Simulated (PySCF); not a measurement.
Gas-phase reaction: 2 SnF3 + 2 SnH2 + 2 Cl2 ⇌ 4 SnHCl + 3 F2

Energies from PySCF, thermal terms from the rigid-rotor harmonic-oscillator model, ideal gas at 1 bar. † marks an energy on the PBE0/def2-TZVP geometry and frequencies. MP2 and CCSD(T) freeze the core. Open shells (unrestricted): SnF3 (multiplicity 2); the rest are closed-shell singlets. Sn: scalar-relativistic def2 core potential, no spin-orbit coupling. SnF3, SnH2, SnHCl: computed as isolated molecules; such fragments, hydroxides, amides, oligomers or adducts are transient or little studied in the gas. MP2 isn't extrapolated to the basis-set limit. CCSD(T) isn't extrapolated to the basis-set limit.

PBE/def2-TZVP† gives ΔH°(298 K) = 953 kJ.

What do MP2/def2-TZVPP†, CCSD(T)/def2-TZVPP†, PBE0/def2-QZVP† give?

MP2/def2-TZVPP†: 1035 kJ; CCSD(T)/def2-TZVPP†: 980 kJ; PBE0/def2-QZVP†: 1016 kJ. For scale, ΔH°(298 K) is 953 kJ at this level, 1005 kJ at ωB97M-V/def2-TZVP†, and runs from 840 to 1123 kJ over the 17 levels computed.
